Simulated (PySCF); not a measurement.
Gas-phase reaction: 2 Si(CH3)4 + HCOOH = 2 H3SiOH + 3 C3H6 (propylene)

Method: PySCF energies plus ideal-gas RRHO corrections (1 bar). † marks an energy on the PBE0/def2-TZVP geometry and frequencies; other levels use their own. MP2 and CCSD(T) freeze the core. 6-31G* has spherical d functions here. All species are closed-shell singlets. B3LYP is the form with VWN-RPA correlation. H3SiOH: computed as isolated molecules; such fragments, hydroxides, amides, oligomers or adducts are transient or little studied in the gas. MP2 isn't extrapolated to the basis-set limit; its ΔH°(298 K) is 331.7 kJ in def2-SVP and 323.9 kJ in def2-TZVPP. CCSD(T) isn't extrapolated to the basis-set limit. The harmonic model lacks anharmonicity and excited electronic states, which grow with temperature; levels with a mode under 35 cm⁻¹ are left out. Internal rotation in Si(CH3)4, HCOOH, H3SiOH, C3H6 (propylene) is treated as a harmonic vibration of one conformer, which makes the entropy rough.

| level | ΔE electronic, kJ | ΔH°(298 K), kJ | ΔS°(298 K), J/K | ΔG°(1800 K), kJ |
|---|---|---|---|---|
| B3LYP/6-31G* | 343 | 308 | 343 | -263 |
| B3LYP/def2-TZVP† | 288 | 256 | 347 | -319 |
| BLYP/def2-TZVP† | 265 | 233 | 347 | -342 |
| CCSD(T)/def2-SVP† | 327 | 295 | 347 | -279 |
| MP2/def2-TZVPP† | 356 | 324 | 347 | -250 |
| PBE/def2-SVP | 391 | 357 | 344 | -213 |
| PBE/def2-TZVP† | 360 | 328 | 347 | -246 |
| PBE0/def2-SVP† | 408 | 376 | 347 | -199 |
| PBE0/def2-TZVP | 371 | 339 | 347 | -235 |
| r2SCAN/def2-TZVP† | 377 | 345 | 347 | -230 |
ΔH° is lowest at BLYP/def2-TZVP† and highest at PBE0/def2-SVP†. No reference value is set beside these.
